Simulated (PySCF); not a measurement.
Gas-phase reaction: 2 InCl3 + C2Cl4 → 2 InCl + 2 CCl4

Computed with PySCF and rigid-rotor harmonic-oscillator thermochemistry at 1 bar. † marks an energy on the PBE0/def2-TZVP geometry and frequencies. CCSD(T) freezes the core. All species are closed-shell singlets. In: scalar-relativistic def2 core potential, no spin-orbit coupling. CCSD(T) isn't extrapolated to the basis-set limit.

ωB97M-V/def2-TZVP† gives ΔH°(298 K) = 427 kJ.

### Question
What do PBE0/def2-QZVP†, HF/def2-TZVP†, CCSD(T)/def2-TZVPP† give?

### Answer
PBE0/def2-QZVP†: 420 kJ; HF/def2-TZVP†: 514 kJ; CCSD(T)/def2-TZVPP†: 435 kJ. For scale, ΔH°(298 K) is 427 kJ at this level, 442 kJ at ωB97X-V/def2-TZVP†, and runs from 301 to 514 kJ over the 18 levels computed.
